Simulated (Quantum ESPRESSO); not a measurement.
**TaN1-x: cell size against composition**

How does the size of the cell follow the composition?

Calculated with Quantum ESPRESSO 7.5, PBEsol, GBRV 1.5 ultrasoft potentials, cutoff 680 eV, Fermi–Dirac smearing 0.05 eV, k-mesh 7×7×7, no spin polarisation, no spin-orbit coupling.

Each composition is one ordered cell of the rock salt structure with 8 sites to fill (x is the share of empty N sites), chosen so that its near-neighbour pairs are as close to random as the cell allows, with cell and atoms relaxed. The cell at x = 0.125: a = 6.1591 Å, b = 6.1591 Å, c = 6.1591 Å, α = 60.00°, β = 60.00°, γ = 60.00°.

```csv
atom,x,y,z
Ta,0.0000,0.0000,0.0000
Ta,0.0145,0.0145,0.4855
Ta,0.0145,0.4855,0.0145
Ta,0.0145,0.4855,0.4855
Ta,0.4855,0.0145,0.0145
Ta,0.4855,0.0145,0.4855
Ta,0.4855,0.4855,0.0145
Ta,0.5000,0.5000,0.5000
N,0.2500,0.2500,0.7500
N,0.2500,0.7500,0.2500
N,0.2500,0.7500,0.7500
N,0.7500,0.2500,0.2500
N,0.7500,0.2500,0.7500
N,0.7500,0.7500,0.2500
N,0.7500,0.7500,0.7500
```

```
    x  formula  space group  volume for each site (Å³)
    0      TaN        Fm-3m                     10.467
0.125    Ta8N7        Fm-3m                     10.326
 0.25    Ta4N3         Cmmm                     10.143
  0.5     Ta2N         Imma                      9.885
```

**Question.** Fit the trend and give the value at x = 0.375, a row left out above.

Least squares with y = y0 + y1 x + y2 x² gives y0 = 10.4734, y1 = −1.3599 and y2 = 0.3578. At x = 0.375 this is 10.014 Å³. The run itself gives 9.981 Å³, so the estimate misses by 0.033 Å³, more than the largest misfit of the fitted rows (0.017 Å³). The parabola is an interpolation over the tabulated range alone.

At least one end member isn't in its most stable structure here.

One small ordered cell stands for each composition, so a random alloy may differ.

Wall times in the study that this comes from, which may hold more runs than are used here (Quantum ESPRESSO's pw.x, cell relaxation, PBEsol, k-mesh 7×7×7, cutoff 680.3 eV), on shared hosts:

| formula | atoms | hardware | wall time |
| --- | --- | --- | --- |
| TaN | 16 | 8 MPI ranks of Arm Neoverse V2 | 5.4 min |
| Ta8N7 | 15 | 8 MPI ranks of Arm Neoverse V1 | 11 min |
| Ta4N3 | 14 | 8 MPI ranks of Arm Neoverse N1 | 63 min |
| Ta8N5 | 13 | 8 MPI ranks of Arm Neoverse V1 | 17 min |
| Ta2N | 12 | 8 MPI ranks of Arm Neoverse N1 | 62 min |

[Logs are printed without paths, hosts, clocks, repeated set-up lines and the standing remarks that a program may print on its own settings, such as how far it seeks lower states.]
